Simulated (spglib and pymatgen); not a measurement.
## FeNi in P4/mmm

```cif
data_FeNi
_chemical_formula_sum 'Fe1 Ni1'
_space_group_name_H-M_alt 'P4/mmm'
_space_group_IT_number 123
_space_group_name_Hall '-P 4 2'
_cell_length_a 2.51218
_cell_length_b 2.51218
_cell_length_c 3.53076
_cell_angle_alpha 90.000
_cell_angle_beta 90.000
_cell_angle_gamma 90.000
loop_
_atom_site_label
_atom_site_type_symbol
_atom_site_symmetry_multiplicity
_atom_site_Wyckoff_symbol
_atom_site_fract_x
_atom_site_fract_y
_atom_site_fract_z
_atom_site_occupancy
Fe1 Fe 1 a 0.00000 0.00000 0.00000 1
Ni1 Ni 1 d 0.50000 0.50000 0.50000 1
```

Question: How many optical modes are there at Γ, of which symmetry, and which show in IR and Raman spectra?

Answer: Point group 4/mmm, 2 atoms in the primitive cell, 6 modes. Γ = 2A2u + 2Eu. Acoustic: A2u + Eu. IR active: A2u + Eu. Raman active: none. Silent: none. (Labels as in phonopy's character tables, standard setting.)

Question: Which tensor components does the point group allow?

Answer: 
```
Property                                                                               Result
------------------------  -------------------------------------------------------------------
Point group                                                                             4/mmm
Centre of inversion                                                                       yes
Chiral (Sohncke) group                                                                     no
Spontaneous polarisation                                                            forbidden
Dielectric tensor                                       2 independent; non-zero ε11, ε22, ε33
Piezoelectric tensor                                                                 all zero
Elastic tensor            6 independent; non-zero C11, C12, C13, C22, C23, C33, C44, C55, C66
```

(Cartesian frame: a along x, b in the xy plane; Voigt indices.)

Structure: Materials Project mp-2213, relaxed with DFT. (spglib and pymatgen; tolerance 0.01 Å.)
